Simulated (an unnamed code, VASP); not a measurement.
# Hf2NO2 (Hf2NO2 MXene monolayer): VASP beside the unnamed code, part 2 of 2

Aim: how closely do two programs agree when they are given the same cell, functional and k mesh? Of the first pair: The structure shown is the start of the unnamed-code relaxation below; VASP solves that cell, so the two are compared at the walk's first step.

VASP 6.6.1 and the unnamed code.

So far: The structure; the unnamed code: relaxation, PBE with D3(BJ).

## 3. VASP: single point, PBE with D3(BJ), start cell, pair 1

Level of this step: PBE with D3(BJ), zero-moment start; plane waves and PAW (O, Hf_pv, N) (VASP).

The same cell, functional, mesh and smearing now go to VASP, with its own data sets.

Lines of VASP's logs that name or quote its potential files are left out.

INCAR

```
SYSTEM = Hf2NO2
PREC = Accurate
ENCUT = 520
EDIFF = 1E-06
NELM = 200
ISMEAR = -1
SIGMA = 0.05
LREAL = .FALSE.
ALGO = Normal
GGA = PE
IVDW = 12
NBANDS = 27
ISPIN = 2
MAGMOM = -0 -0 -0 -0 0
LASPH = .TRUE.
LMAXMIX = 4
LORBIT = 11
LWAVE = .FALSE.
LCHARG = .FALSE.
ISIF = 2
LDIPOL = .TRUE.
IDIPOL = 3
DIPOL = 0.5 0.5 0.5
LVHAR = .TRUE.
GGA_COMPAT = .FALSE.
NELMDL = -8
KPAR = 2
```

POSCAR

```
Hf2NO2
1.0
    3.2175000000      0.0000000000      0.0000000000
   -1.6087500000      2.7864370000      0.0000000000
    0.0000000000      0.0000000000     41.0246030000
O Hf N
2 2 1
Direct
    0.3333332137      0.6666664274      0.4387611015
    0.6666666069      0.3333332137      0.5612388985
    0.6666666069      0.3333332137      0.4690541917
    0.3333332137      0.6666664274      0.5309458083
    0.0000000000      0.0000000000      0.4999999878
```

KPOINTS

```
Automatic mesh
0
Gamma
12 12 1
0 0 0
```

The projector-augmented-wave data sets are O, Hf_pv and N (PBE family, release 64).

Command:

```bash
$ mpirun -np 2 vasp_std
```

Numbers of over 12 decimals in the logs are rounded to 6 here.

The program printed:

```text
[banner, memory and clock lines left out]
running    2 mpi-ranks, on    1 nodes
 distrk:  each k-point on    1 cores,    2 groups
 distr:  one band on    1 cores,    1 groups

 POSCAR found type information on POSCAR O HfN
 POSCAR found :  3 types and       5 ions
 LDA part: xc-table for (Slater+PW92), standard interpolation
 POSCAR, INCAR and KPOINTS ok, starting setup
 FFT: planning ... GRIDC
 FFT: planning ... GRID_SOFT
 FFT: planning ... GRID
 WAVECAR not read
 entering main loop
       N       E                     dE             d eps       ncg     rms          rms(c)
DAV:   1     0.258540998932E+03    0.25854E+03   -0.17126E+04  2652   0.102E+03
DAV:   2    -0.193021853622E+02   -0.27784E+03   -0.26846E+03  3004   0.243E+02
DAV:   3    -0.572054329761E+02   -0.37903E+02   -0.37603E+02  2549   0.865E+01
DAV:   4    -0.581320145028E+02   -0.92658E+00   -0.92127E+00  2768   0.151E+01
DAV:   5    -0.581512699899E+02   -0.19255E-01   -0.19203E-01  2808   0.205E+00
DAV:   6    -0.581519201970E+02   -0.65021E-03   -0.64931E-03  2733   0.390E-01
DAV:   7    -0.581519464072E+02   -0.26210E-04   -0.26198E-04  2800   0.722E-02
DAV:   8    -0.581519476853E+02   -0.12780E-05   -0.12778E-05  2728   0.165E-02    0.657E+01
DAV:   9    -0.507603801228E+02    0.73916E+01   -0.42361E+01  2483   0.325E+01    0.579E+01
DAV:  10    -0.507153707460E+02    0.45009E-01   -0.97766E+00  2258   0.168E+01    0.286E+01
DAV:  11    -0.504023122986E+02    0.31306E+00   -0.57822E+00  2584   0.144E+01    0.519E+00
DAV:  12    -0.501259669143E+02    0.27635E+00   -0.15273E+00  2554   0.665E+00    0.243E+00
DAV:  13    -0.501304985796E+02   -0.45317E-02   -0.11263E-01  2419   0.177E+00    0.933E-01
DAV:  14    -0.501267092170E+02    0.37894E-02   -0.19000E-02  2603   0.818E-01    0.292E-01
[...]
DAV:  22    -0.501273616518E+02   -0.38910E-04   -0.27709E-06  2172   0.455E-03    0.247E-03
DAV:  23    -0.501273705844E+02   -0.89326E-05   -0.30300E-07  1792   0.235E-03    0.186E-03
DAV:  24    -0.501273799690E+02   -0.93846E-05   -0.15877E-07  1586   0.169E-03    0.982E-04
DAV:  25    -0.501273922233E+02   -0.12254E-04   -0.50217E-07  1808   0.160E-03    0.165E-03
DAV:  26    -0.501273955276E+02   -0.33044E-05   -0.83025E-08  1630   0.927E-04    0.845E-04
DAV:  27    -0.501273976674E+02   -0.21398E-05   -0.53121E-08  1614   0.691E-04    0.245E-04
DAV:  28    -0.501273986769E+02   -0.10095E-05   -0.20945E-08  1572   0.407E-04    0.149E-04
DAV:  29    -0.501273990021E+02   -0.32516E-06   -0.52345E-09  1170   0.226E-04
   1 F= -.51074969E+02 E0= -.51069295E+02  d E =-.113478E-01  mag=    -0.0000
```

Parts of OUTCAR (step 3):

```text
ion  position               nearest neighbor table
   1  0.333  0.667  0.439-   3 2.24   3 2.24   3 2.24
   2  0.667  0.333  0.561-   4 2.24   4 2.24   4 2.24
   3  0.667  0.333  0.469-   1 2.24   1 2.24   1 2.24   5 2.25   5 2.25   5 2.25   4 3.15   4 3.15
                             4 3.15
   4  0.333  0.667  0.531-   2 2.24   2 2.24   2 2.24   5 2.25   5 2.25   5 2.25   3 3.15   3 3.15
                             3 3.15
   5  0.000  0.000  0.500-   3 2.25   3 2.25   4 2.25   3 2.25   4 2.25   4 2.25

  LATTYP: Found a hexagonal cell.
 ALAT       =     3.2175000000
 C/A-ratio  =    12.7504593629

 Subroutine GETGRP returns: Found 12 space group operations
 (whereof 12 operations were pure point group operations)

The static configuration has the point symmetry D_3d.

 Found     19 irreducible k-points:

   k-points           NKPTS =     19   k-points in BZ     NKDIM =     19   number of bands    NBANDS=     27

   dimension x,y,z NGX =    24 NGY =   24 NGZ =  320
   dimension x,y,z NGXF=    48 NGYF=   48 NGZF=  640

   ENCUT  =  520.0 eV  38.22 Ry    6.18 a.u.   5.98  5.98 76.28*2*pi/ulx,y,z

   NELECT =      37.0000    total number of electrons

 k-points in reciprocal lattice and weights: Automatic mesh
   0.00000000  0.00000000  0.00000000       0.007
   0.08333333 -0.00000000  0.00000000       0.042
   0.16666667 -0.00000000  0.00000000       0.042
   0.25000000 -0.00000000  0.00000000       0.042
   0.33333333 -0.00000000  0.00000000       0.042
   0.41666667 -0.00000000  0.00000000       0.042
   0.50000000 -0.00000000  0.00000000       0.021
   0.08333333  0.08333333  0.00000000       0.042
   0.16666667  0.08333333  0.00000000       0.083
[...]
0.33333333  0.25000000  0.00000000       0.083
   0.33333333  0.33333333  0.00000000       0.014

 dipolmoment           0.000000      0.000000      0.000002 electrons x Angstroem

 average (electrostatic) potential at core
       1 -79.9740       2 -79.9740       3 -47.8975       4 -47.8974       5 -74.7003

 E-fermi :  -4.7617

 spin component 1
 k-point     1 :       0.0000    0.0000    0.0000
  band No.  band energies     occupation
    ...
     14      -8.1658      1.00000
     15      -8.1658      1.00000
     16      -7.3560      1.00000
     17      -7.1218      1.00000
     18      -7.1218      1.00000
     19      -3.9384      0.00000
     20      -3.9384      0.00000
     21      -3.7452      0.00000
     22      -1.9100      0.00000
     23      -1.7237      0.00000
    ...

 k-point     2 :       0.0833   -0.0000    0.0000
  band No.  band energies     occupation
    ...
     14      -8.4451      1.00000
     15      -8.1420      1.00000
     16      -7.5004      1.00000
     17      -7.2503      1.00000
     18      -7.1639      1.00000
     19      -4.1429      0.00000
     20      -3.7293      0.00000
     21      -3.5976      0.00000
     22      -1.6761      0.00000
     23      -1.5844      0.00000
    ...

 k-point     3 :       0.1667   -0.0000    0.0000
  band No.  band energies     occupation
    ...
     14      -8.2819      1.00000
     15      -8.2200      1.00000
     16      -8.1001      1.00000
     17      -7.4870      1.00000
     18      -7.1138      1.00000
     19      -4.6591      0.11384
     20      -3.2311      0.00000
     21      -3.2126      0.00000
     22      -1.6328      0.00000
     23      -1.2226      0.00000
    ...

 k-point     4 :       0.2500   -0.0000    0.0000
  band No.  band energies     occupation
    ...
     15      -8.0842      1.00000
     16      -8.0005      1.00000
     17      -7.6194      1.00000
     18      -7.3992      1.00000
     19      -5.1540      0.99961
     20      -2.7886      0.00000
     21      -2.5155      0.00000
     22      -1.7587      0.00000
     23      -0.8541      0.00000
     24      -0.5774      0.00000
    ...

 k-point     5 :       0.3333   -0.0000    0.0000
  band No.  band energies     occupation
    ...
     15      -8.1931      1.00000
     16      -8.0669      1.00000
     17      -7.6275      1.00000
     18      -7.5225      1.00000
     19      -5.5147      1.00000
     20      -2.3278      0.00000
     21      -1.8402      0.00000
     22      -1.7064      0.00000
     23      -0.3203      0.00000
     24      -0.0744      0.00000
    ...

 k-point     6 :       0.4167   -0.0000    0.0000
  band No.  band energies     occupation
    ...
     15      -8.3449      1.00000
     16      -8.0404      1.00000
     17      -7.5888      1.00000
     18      -7.5325      1.00000
     19      -5.7169      1.00000
     20      -2.2587      0.00000
     21      -1.3975      0.00000
     22      -0.9644      0.00000
     23       0.0920      0.00000
     24       0.3141      0.00000
    ...

 Edisp (eV)   -0.94757

  Total      -4.43339    -4.43340    -6.19821     0.00000     0.00000     0.00000
  in kB     -19.31233   -19.31234   -27.00007     0.00000     0.00000     0.00000
  external pressure =      -21.87 kB  Pullay stress =        0.00 kB

  energy-cutoff  :      520.00
  volume of cell :      367.80
      direct lattice vectors                 reciprocal lattice vectors
     3.217500000  0.000000000  0.000000000     0.310800311  0.179440626  0.000000000
    -1.608750000  2.786437000  0.000000000     0.000000000  0.358881252  0.000000000
     0.000000000  0.000000000 41.024603000     0.000000000  0.000000000  0.024375617

 POSITION                                       TOTAL-FORCE (eV/Angst)
 -----------------------------------------------------------------------------------
      0.00000      1.85762     18.00000         0.000000      0.000000      3.531195
      1.60875      0.92881     23.02460        -0.000000     -0.000000     -3.531195
      1.60875      0.92881     19.24276         0.000000      0.000000     -4.571863
      0.00000      1.85762     21.78184        -0.000000      0.000000      4.571863
      0.00000      0.00000     20.51230         0.000000      0.000000      0.000000
 -----------------------------------------------------------------------------------
    total drift:                               -0.000000      0.001389      0.000609

  FREE ENERGIE OF THE ION-ELECTRON SYSTEM (eV)
  ---------------------------------------------------
  free  energy   TOTEN  =       -51.0749686555 eV

  energy  without entropy=      -51.0636208299  energy(sigma->0) =      -51.06929474

 vacuum level on the upper side and lower side of the slab         2.052         2.052

 total charge
# of ion       s       p       d       tot
------------------------------------------
    1        1.573   3.359   0.000   4.932
    2        1.573   3.359   0.000   4.932
    3        0.296   6.555   1.562   8.413
    4        0.296   6.555   1.562   8.413
    5        1.241   2.523   0.000   3.764
--------------------------------------------------
tot          4.979  22.349   3.125  30.453

 magnetization (x)
# of ion       s       p       d       tot
------------------------------------------
    1        0.000   0.000   0.000   0.000
    2        0.000   0.000   0.000   0.000
    3       -0.000  -0.000  -0.000  -0.000
    4       -0.000  -0.000  -0.000  -0.000
    5        0.000   0.000   0.000   0.000
--------------------------------------------------
tot          0.000   0.000  -0.000   0.000

[... 1 further part left out ...]
```

## 4. Side by side

Known differences besides the potentials themselves: the unnamed code cuts the interaction across the vacuum, VASP repeats the sheet with a dipole correction (LDIPOL); the data sets hold 69 valence electrons in the unnamed code (on its PAW soft_1 files) and 37 in VASP; the cutoff is 420 eV in the unnamed code and 520 eV in VASP. Total energies have different zeros and are not compared.

Forces (eV/Å; atoms numbered as in POSCAR):

```
atom       unnamed x, y, z          VASP x, y, z
  O1   0.000, 0.000, 3.367   0.000, 0.000, 3.531
  O2  0.000, 0.000, -3.367  0.000, 0.000, -3.531
 Hf3  0.000, 0.000, -4.536  0.000, 0.000, -4.572
 Hf4   0.000, 0.000, 4.536   0.000, 0.000, 4.572
  N5   0.000, 0.000, 0.000   0.000, 0.000, 0.000
```

The forces differ by 61 meV/Å r.m.s., which is 2.9 % of the r.m.s. force of 2.109 eV/Å (both taken over all components). Moments aren't recorded for both runs of this pair, so they may hold unlike magnetic states. Where the cell holds vacuum, a pressure given here is an average over it and none of the material.

## 5. The unnamed code: relaxation, PBE with D3(BJ)

This run makes the geometry at which the two programs are then compared.

The structure compared here is the end of the unnamed-code relaxation.

This is the run of step 2 again, met here at its other cell.

## 6. VASP: single point, PBE with D3(BJ), relaxed cell, pair 2

The same cell, functional, mesh and smearing now go to VASP, with its own data sets.

INCAR is that of step 3.

POSCAR

```
Hf2NO2
1.0
    3.2145116992      0.0000000000      0.0000000000
   -1.6072558496      2.7838487923      0.0000000000
    0.0000000000      0.0000000000     41.0246026426
O Hf N
2 2 1
Direct
    0.3333333333      0.6666666667      0.4432983791
    0.6666666667      0.3333333333      0.5567016209
    0.6666666667      0.3333333333      0.4674393571
    0.3333333333      0.6666666667      0.5325606429
    0.0000000000      0.0000000000      0.5000000000
```

KPOINTS is that of step 3.

Command:

```bash
$ mpirun -np 2 vasp_std
```

The program printed:

```text
[... set-up lines as in an earlier step ...]
 entering main loop
       N       E                     dE             d eps       ncg     rms          rms(c)
DAV:   1     0.279283703622E+03    0.27928E+03   -0.17003E+04  2580   0.102E+03
DAV:   2    -0.176307015901E+02   -0.29691E+03   -0.28511E+03  3006   0.248E+02
DAV:   3    -0.584097603365E+02   -0.40779E+02   -0.40501E+02  2496   0.902E+01
DAV:   4    -0.594153591812E+02   -0.10056E+01   -0.10010E+01  2720   0.159E+01
[...]
DAV:  26    -0.511586831507E+02   -0.38419E-05   -0.56291E-08  1950   0.941E-04    0.494E-04
DAV:  27    -0.511586902077E+02   -0.70570E-05   -0.19185E-07  1899   0.959E-04    0.361E-04
DAV:  28    -0.511586909406E+02   -0.73288E-06   -0.19371E-08  1814   0.470E-04
   1 F= -.52116240E+02 E0= -.52106635E+02  d E =-.192097E-01  mag=    -0.0000
```

From OUTCAR (step 6):

```text
 Edisp (eV)   -0.95755

  Total      -1.03855    -1.03855    -0.83829    -0.00000     0.00000     0.00000
  in kB      -4.53246    -4.53246    -3.65846    -0.00000     0.00000     0.00000
  external pressure =       -4.24 kB  Pullay stress =        0.00 kB

 POSITION                                       TOTAL-FORCE (eV/Angst)
 -----------------------------------------------------------------------------------
     -0.00000      1.85590     18.18614        -0.000000      0.000000      0.198189
      1.60726      0.92795     22.83846        -0.000000      0.000000     -0.198189
      1.60726      0.92795     19.17651         0.000000      0.000000     -0.055930
     -0.00000      1.85590     21.84809        -0.000000     -0.000000      0.055930
      0.00000      0.00000     20.51230         0.000000      0.000000     -0.000000
 -----------------------------------------------------------------------------------
    total drift:                                0.000000     -0.000000     -0.000000

  FREE ENERGIE OF THE ION-ELECTRON SYSTEM (eV)
  ---------------------------------------------------
  free  energy   TOTEN  =       -52.1162401560 eV

  energy  without entropy=      -52.0970304793  energy(sigma->0) =      -52.10663532

 magnetization (x)
# of ion       s       p       d       tot
------------------------------------------
    1       -0.000  -0.000   0.000  -0.000
    2       -0.000  -0.000   0.000  -0.000
    3       -0.000  -0.000  -0.000  -0.000
    4       -0.000  -0.000  -0.000  -0.000
    5        0.000   0.000   0.000   0.000
--------------------------------------------------
tot         -0.000  -0.000  -0.000  -0.000

[... 1 part as in an earlier step ...]

[... 2 further parts left out ...]
[key lines of the parts left out:]
E-fermi :  -2.7585
```

## 7. Comparison

What differs besides the data sets and the points named for the pairs above, as far as they apply: the data sets hold 69 valence electrons in the unnamed code (on its PAW soft_1 files) and 37 in VASP. Total energies have different zeros and are not compared.

Forces (eV/Å; atoms numbered as in POSCAR):

```
atom       unnamed x, y, z          VASP x, y, z
  O1  0.000, 0.000, -0.002   0.000, 0.000, 0.198
  O2   0.000, 0.000, 0.002  0.000, 0.000, -0.198
 Hf3   0.000, 0.000, 0.003  0.000, 0.000, -0.056
 Hf4  0.000, 0.000, -0.003   0.000, 0.000, 0.056
  N5   0.000, 0.000, 0.000   0.000, 0.000, 0.000
```

The forces differ by 76 meV/Å r.m.s., where the r.m.s. force is 0.001 eV/Å in the unnamed code and 0.075 eV/Å in VASP: the atoms lie near their places of rest in the unnamed code, so a percentage would say little (all taken over all components). Where the cell holds vacuum, a pressure given here is an average over it and none of the material.

## 8. What came out

- r.m.s. force difference (single point, PBE with D3(BJ), start cell, pair 1): 2.9 % of the r.m.s. force
- r.m.s. force difference (single point, PBE with D3(BJ), relaxed cell, pair 2): 76 meV/Å

The r.m.s. force difference is 76 meV/Å (single point, PBE with D3(BJ), relaxed cell, pair 2), beyond the 12 meV/Å picked in this series as the mark of a large difference. The data sets hold unlike numbers of valence electrons (69 in the unnamed code and 37 in VASP), so part of the differences may come from the potentials. What causes the difference of the single point, PBE with D3(BJ), relaxed cell, pair 2 pair stays open here. How closely two codes agree says nothing of how well the functional describes the real material.

[Lines on the potential files, build, host, timing and source positions are cut from VASP's logs without a mark.]

[Logs are printed without paths, hosts, clocks, repeated set-up lines and the standing remarks that a program may print on its own settings, such as how far it seeks lower states.]

[Hosts, paths, dates, database ids (printed as entryN), source tags and the programs' standing remarks are cut or masked in the printed files.]

[VASP runs that did not converge can be left out without a line of their own.]
